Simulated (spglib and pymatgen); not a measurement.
## TiVB$_{4}$ in P6/mmm

Space group P6/mmm (No. 191); a = 3.007 Å, b = 3.007 Å, c = 6.250 Å, α = 90.00°, β = 90.00°, γ = 120.00°

```json
[
 {"atom": "Ti", "site": "1a", "symmetry": "6/mmm", "x": "0.0000", "y": "0.0000", "z": "0.0000"},
 {"atom": "V", "site": "1b", "symmetry": "6/mmm", "x": "0.0000", "y": "0.0000", "z": "0.5000"},
 {"atom": "B", "site": "4h", "symmetry": "3m.", "x": "0.3333", "y": "0.6667", "z": "0.2567"}
]
```

### Question
Expand the sites to the full conventional cell.

### Answer
6 atoms, in fractional coordinates:

| atom | x | y | z |
|---|---|---|---|
| Ti | 0.0000 | 0.0000 | 0.0000 |
| V | 0.0000 | 0.0000 | 0.5000 |
| B | 0.3333 | 0.6667 | 0.2567 |
| B | 0.3333 | 0.6667 | 0.7433 |
| B | 0.6667 | 0.3333 | 0.2567 |
| B | 0.6667 | 0.3333 | 0.7433 |

Coordinates from mp-1216667 of the Materials Project (computed, not measured). Analysis: spglib and pymatgen, 0.01 Å.
